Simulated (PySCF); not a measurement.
Gas-phase reaction: 2 InH + InBr₃ = 3 InBr + H₂

Energies from PySCF, thermal terms from the rigid-rotor harmonic-oscillator model, ideal gas at 1 bar. † marks an energy on the PBE0/def2-TZVP geometry and frequencies. MP2 and CCSD(T) freeze the core. All species are closed-shell singlets. In: scalar-relativistic def2 core potential, no spin-orbit coupling. Br: all electrons, no relativistic terms. InH: computed as isolated molecules; such fragments, hydroxides, amides, oligomers or adducts are transient or little studied in the gas. MP2 isn't extrapolated to the basis-set limit. CCSD(T) isn't extrapolated to the basis-set limit.

```json
[
 {"level": "CCSD(T)/def2-TZVPP†", "ΔH°(298 K), kJ": "-245"},
 {"level": "M06-2X/def2-TZVP†", "ΔH°(298 K), kJ": "[?]"},
 {"level": "MP2/def2-SVP†", "ΔH°(298 K), kJ": "[?]"},
 {"level": "MP2/def2-TZVPP†", "ΔH°(298 K), kJ": "-270"},
 {"level": "PBE0/def2-QZVP†", "ΔH°(298 K), kJ": "[?]"},
 {"level": "PBE0/def2-SVP†", "ΔH°(298 K), kJ": "-254"},
 {"level": "r2SCAN/def2-TZVP†", "ΔH°(298 K), kJ": "-260"},
 {"level": "LDA/def2-TZVP†", "ΔH°(298 K), kJ": "[?]"},
 {"level": "ωB97M-V/def2-TZVP†", "ΔH°(298 K), kJ": "-242"}
]
```

### Question
Some entries are withheld; supply them.

### Answer

- M06-2X/def2-TZVP†, ΔH°(298 K), kJ: -262
- MP2/def2-SVP†, ΔH°(298 K), kJ: -229
- PBE0/def2-QZVP†, ΔH°(298 K), kJ: -256
- LDA/def2-TZVP†, ΔH°(298 K), kJ: -245
